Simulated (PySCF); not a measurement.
Gas-phase reaction: 2 (CH₃)₂Si + 3 Si(CH₃)₄ ⇌ 5 (CH₃)₂SiH₂ + 2 C₃H₄ (cyclic)

Computed with PySCF (xtb for GFN2) and rigid-rotor harmonic-oscillator thermochemistry at 1 bar. † marks an energy on the PBE0/def2-TZVP geometry and frequencies; other levels use their own. MP2 and CCSD(T) freeze the core. 6-31G* has spherical d functions here. All species are closed-shell singlets. B3LYP is the form with VWN-RPA correlation. No R ln 2 is added for the mirror-image form of (CH₃)₂Si. (CH₃)₂Si: computed as isolated molecules; such fragments, hydroxides, amides, oligomers or adducts are transient or little studied in the gas. MP2 isn't extrapolated to the basis-set limit; its ΔH°(298 K) is 419.1 kJ in def2-SVP and 471.5 kJ in def2-TZVPP. CCSD(T) isn't extrapolated to the basis-set limit. The harmonic model lacks anharmonicity and excited electronic states, which grow with temperature; levels with a mode under 35 cm⁻¹ are left out. Internal rotation in (CH₃)₂Si, Si(CH₃)₄, (CH₃)₂SiH₂ is treated as a harmonic vibration of one conformer, which makes the entropy rough.

ΔH° and ΔS° at 298 K: B3LYP/6-31G* 430 kJ, 302 J/K; CCSD(T)/def2-SVP† 421 kJ, 307 J/K; GFN2-xTB 119 kJ, 269 J/K; HF/6-31G* 421 kJ, 299 J/K; M06-2X/def2-TZVP† 469 kJ, 307 J/K; MP2/def2-SVP† 419 kJ, 307 J/K.

With the heat capacities included, give log10 K (1 bar) at 800, 1000, 1200, 1400, 1600 K from B3LYP/6-31G*, CCSD(T)/def2-SVP†, GFN2-xTB, HF/6-31G*, M06-2X/def2-TZVP†, MP2/def2-SVP†.


| T (K) | B3LYP/6-31G* | CCSD(T)/def2-SVP† | GFN2-xTB | HF/6-31G* | M06-2X/def2-TZVP† | MP2/def2-SVP† |
|---|---|---|---|---|---|---|
| 800 | -12.9 | -12.2 | 6.1 | -12.5 | -15.3 | -12.0 |
| 1000 | -7.5 | -6.8 | 7.6 | -7.2 | -9.3 | -6.7 |
| 1200 | -3.9 | -3.3 | 8.6 | -3.7 | -5.4 | -3.2 |
| 1400 | -1.3 | -0.9 | 9.3 | -1.2 | -2.6 | -0.8 |
| 1600 | 0.6 | 1.0 | 9.8 | 0.6 | -0.6 | 1.1 |
